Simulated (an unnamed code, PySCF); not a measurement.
Breaking a bond: SMILES S. The S1–H3 bond (S1 also carries H; H3 carries nothing else) is pulled apart rigidly from the PBE0/def2-TZVP optimised geometry.

CASSCF(8,6)/cc-pVDZ (unnamed code); UKS-PBE = unnamed code with unrestricted PBE/cc-pVDZ; UKS-B3LYP/6-31G* = unrestricted B3LYP/6-31G*, spherical d (PySCF).

Total energies in hartree (comparable only within one method and basis):

| R / Å | CASSCF(8,6) | UKS-PBE | UKS-B3LYP/6-31G* |
|---|---|---|---|
| 0.99 | -398.59792 | -399.07892 | -399.25596 |
| 1.08 | -398.66666 | -399.14772 | -399.32372 |
| 1.14 | -398.69492 | -399.17608 | -399.35103 |
| 1.20 | -398.71314 | -399.19439 | -399.36823 |
| 1.28 | -398.72605 | -399.20739 | -399.37980 |
| 1.30 | -398.72772 | -399.20908 | -399.38115 |
| 1.34 | -398.72958 | -399.21096 | -399.38240 |
| 1.37 | -398.72986 | -399.21126 | -399.38225 |
| 1.43 | -398.72817 | -399.20956 | -399.37975 |
| 1.47 | -398.72572 | -399.20708 | -399.37679 |
| 1.53 | -398.72060 | -399.20185 | -399.37095 |
| 1.65 | -398.70712 | -399.18786 | -399.35604 |
| 1.82 | -398.68532 | -399.16446 | -399.33188 |
| 2.02 | -398.66112 | -399.13668 | -399.30353 |
| 2.21 | -398.64238 | -399.11268 | -399.27938 |
| 2.41 | -398.62782 | -399.09191 | -399.26221 |
| 2.69 | -398.61508 | -399.07681 | -399.24925 |
| 2.94 | -398.60900 | -399.07068 | -399.24358 |
| 3.27 | -398.60522 | -399.06690 | -399.24001 |
| 3.61 | -398.60370 | -399.06522 | -399.23843 |
| 4.05 | -398.60306 | -399.06438 | -399.23762 |
| 4.69 | -398.60285 | -399.06403 | -399.23727 |

The unrestricted determinant behind UKS-PBE is spin-contaminated at 2.41 to 4.69 Å (<S²> up to 1.0, against 0.00 for a pure singlet). The unrestricted determinant behind UKS-B3LYP/6-31G* is spin-contaminated at 2.21 to 4.69 Å (<S²> up to 1.0, against 0.00 for a pure singlet).
